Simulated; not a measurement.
# Work function of bcc K face by face (PBEsol)

Does the work function of K follow how densely a face is packed?

All values are computed: unnamed code, PBEsol, plane waves, scalar-relativistic unless marked; slabs or sheets with vacuum, the vacuum level from the planar mean of the electrostatic potential.

```
 face  atoms in the slab  top-layer atoms per Å²  work function (eV)
(111)                 12                   0.021                2.22
(211)                  8                   0.030                2.25
(100)                  6                   0.037                2.27
(110)                  4                   0.052                2.42
```

The densest face listed is +0.20 eV against the most open one. That fits Smoluchowski's order: on an open face electrons flow from the ridges into the troughs, which leaves a dipole with its positive end outwards and lowers the barrier.

The slabs are 1×1 cuts on the parent's lattice, 11.1 to 16.2 Å between the outer relaxed layers.

Measured cost of this study's runs, whether or not they are used above (PBEsol, K, cutoff 420 eV), on shared hosts:

| run | atoms | k-mesh | hardware | wall time |
| --- | --- | --- | --- | --- |
| relaxation of atoms | 12 | 6×6×1 | 4 threads of Intel Xeon 6975P-C (Granite Rapids) | 40 s |
| SCF, states at listed k-points, fields at the nuclei and DOS | 12 | 6×6×1 | 4 threads of Intel Xeon 6975P-C (Granite Rapids) | 1.9 min |
| relaxation of atoms | 8 | 10×10×1 | 4 threads of Intel Xeon Platinum 8488C (Sapphire Rapids) | 69 s |
| SCF, states at listed k-points, fields at the nuclei and DOS | 8 | 14×14×1 | 4 threads of Intel Xeon Platinum 8488C (Sapphire Rapids) | 76 s |
| relaxation of atoms | 6 | 6×6×1 | 4 threads of Intel Xeon Platinum 8488C (Sapphire Rapids) | 9.6 s |
| SCF, states at listed k-points, fields at the nuclei and DOS | 6 | 8×8×1 | 4 threads of Intel Xeon Platinum 8488C (Sapphire Rapids) | 30 s |
| relaxation of atoms | 4 | 12×12×1 | 4 threads of Intel Xeon Platinum 8488C (Sapphire Rapids) | 13 s |
| SCF, states at listed k-points, fields at the nuclei and DOS | 4 | 14×14×1 | 4 threads of Intel Xeon Platinum 8488C (Sapphire Rapids) | 22 s |

[Logs are printed without paths, hosts, clocks, repeated set-up lines and the standing remarks that a program may print on its own settings, such as how far it seeks lower states.]
